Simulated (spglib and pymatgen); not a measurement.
# Eu(ReO4)2: one structure

Space group P-3 (No. 147); a = 6.372 Å, b = 6.372 Å, c = 6.525 Å, α = 90.00°, β = 90.00°, γ = 120.00°

```json
[
 {"atom": "Eu", "site": "1b", "symmetry": "-3..", "x": "0.0000", "y": "0.0000", "z": "0.5000"},
 {"atom": "Re", "site": "2d", "symmetry": "3..", "x": "0.6667", "y": "0.3333", "z": "0.1977"},
 {"atom": "O", "site": "6g", "symmetry": "1", "x": "0.3685", "y": "0.2231", "z": "0.2870"},
 {"atom": "O", "site": "2d", "symmetry": "3..", "x": "0.3333", "y": "0.6667", "z": "0.0681"}
]
```

Which reflections appear in the electron diffraction pattern down [100]?

one of each Friedel pair, out to 0.56 1/Å (kinematic intensities, thin crystal, no double diffraction; above 0.5 % of the strongest):

```
hkl     g (1/Å)  d (Å)  I (%)
------  -------  -----  -----
001       0.153  6.525    1.9
011       0.237  4.214    100
0 1 -1    0.237  4.214    1.1
002       0.307  3.262     13
012       0.356  2.808    5.3
0 1 -2    0.356  2.808     27
020       0.362  2.759    3.0
021       0.393  2.541    2.8
0 2 -1    0.393  2.541     18
003       0.460  2.175     11
022       0.475  2.107     39
0 2 -2    0.475  2.107    2.7
013       0.494  2.023    7.5
0 1 -3    0.494  2.023     11
030       0.544  1.840     28
031       0.565  1.771    0.9
```

Coordinates from mp-754760 of the Materials Project (computed, not measured). Analysis: spglib and pymatgen, 0.01 Å.
